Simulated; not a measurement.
Unnamed-code run on CrGa3P4 (P-43m, 8 atoms in the cell): self-consistent single point.

Method of the run: PBEsol, default PAW files made with PBE (plane waves; the unnamed code).

```
CrGa3P4
1.0
    5.56696     0.00000     0.00000
    0.00000     5.56696     0.00000
    0.00000     0.00000     5.56696
Cr Ga P
1 3 4
Direct
  0.00000   0.00000   0.00000
  0.00000   0.50000   0.50000
  0.50000   0.00000   0.50000
  0.50000   0.50000   0.00000
  0.24628   0.24628   0.24628
  0.24628   0.75372   0.75372
  0.75372   0.75372   0.24628
  0.75372   0.24628   0.75372
```
Moments meant for the start (each program seeds them in its own way; μB, in the order of the atoms Cr Ga Ga Ga P P P P): 3.0 0.0 0.0 0.0 0.0 0.0 0.0 0.0.

Reference input (self-consistent single point, DFT, PBEsol, plane waves, default PAW files made with PBE): basis.ecutwfc = 420 eV; kpoints.mp_grid.grid = 5 5 5; hamiltonian.xc = pbesol; hamiltonian.pseudopotentials = {kind: paw} (the program's default PAW files); magnetization.spin_polarized = true; scf.occupations.method = fermi_dirac; scf.occupations.width = 0.136 eV. This run's input differs from it in these lines:

Input for the unnamed code:
```diff
@@ -25,3 +25,3 @@
 scf:
-  occupations: { method: fermi_dirac, width: 0.136 eV }
+  occupations: { method: gaussian, width: 0.05 eV }
 output:
```

Log, with long lists cut:

```
SCF iter   1: F=—  HF=-17541.685143 eV  |F-HF|=—  |Δ(HF+E_count)|=         —  Δρ=4.36e-2 (↑4.36e-2 ↓3.31e-2)  dr2=1.15e1  dr2_m=1.38e-1  M=2.923 μB ∫|m|=3.163 μB  β_m=0.30  ethr=3.10e-3  ⟨swp⟩=8.3  Hψ=3957  notcnv=0
Mixer restart at iter 1: flushing history
all-band conjugate gradients solve this SCF's bands
preconditioner: auto → Resta (q_TF=auto, 2.364 Å⁻¹)
   [... lines left out ...]
SCF iter  12: F=—  HF=-17540.284515 eV  |F-HF|=—  |Δ(HF+E_count)|=   6.93e-8  Δρ=2.81e-6 (↑2.81e-6 ↓9.14e-7)  dr2=3.05e-8  dr2_m=1.59e-9  M=3.000 μB ∫|m|=3.634 μB  β_m=0.97  ethr=4.99e-10  ⟨swp⟩=2.1  Hψ=1634  notcnv=0  defer=76
SCF iter  13: F=-17540.284515 eV  HF=-17540.284515 eV  |F-HF|=8.40e-9  |Δ(HF+E_count)|=   3.93e-9  Δρ=1.32e-6 (↑1.32e-6 ↓5.94e-7)  dr2=9.32e-9  dr2_m=2.20e-10  M=3.000 μB ∫|m|=3.634 μB  ethr=4.18e-11  ⟨swp⟩=11.4  Hψ=3842  notcnv=0
SCF 1 converged in 13 iterations: F = -17540.284515 eV  dr2 = 9.32e-9
Magnetization: 3.0000 μB (38.0000 up, 35.0000 down)
Absolute magnetization: 3.6179 μB (∫|ρ↑−ρ↓|, with the PAW one-centre terms)
Spin contamination: 0.1921 ħ² per cell (⟨S²⟩ above its minimum at these occupations)
Per-site moments (μB) at R_I (Å): [(2.617037790291733, 0.9795614151056192), (0.025876423284702254, 0.9993868304413497), (0.025876423284702764, 0.9993868304413497), (0.025876423284703052, 0.9993868304413497), (-0.05900722160253061, [...]
Free energy (F): -17540.284515 eV
Internal energy: -17540.281659 eV  (E = F + TS)
E sigma→0 (E₀):  -17540.283087 eV
Entropy (-TS):   -0.002856 eV (-0.357 meV/atom)
Fermi energy:    6.592628 eV
--- Forces (eV/Å), atoms counted from 1 ---
  atom   1  Cr     0.00000000    -0.00000000     0.00000000
   [... lines left out ...]
  atom   8  P      0.04712624    -0.04712624     0.04712624
--- Stress (GPa, compression-positive) ---
       -5.814958       0.000000       0.000000
        0.000000      -5.814958      -0.000000
        0.000000      -0.000000      -5.814958
  P = ⅓ Tr σ = -5.8150 GPa (-58.150 kbar)
  The stress holds the Pulay correction. Without it, at fixed plane waves, as pw.x and ABINIT print it: P = -5.8487 GPa
```

The run converged in 13 iterations. Against the reference run the free energy goes up by 5.6 meV/atom, the pressure moves little (-5.79 to -5.81 GPa), the largest force goes from 0.070 to 0.082 eV/Å and the size of the net moment stays at 0.37 μB/atom.

The starting cell comes from a database of computed structures (which also holds hypothetical and non-ambient phases and stackings), without a prior relaxation at this level. Its lattice was rescaled by a random factor within 2.5 % of one. With one magnetic atom in the cell only a parallel order is possible. With a pressure of about -6 GPa the cell is away from its equilibrium volume at this level. The unnamed code's pressure includes its estimate of the finite-basis (Pulay) stress.
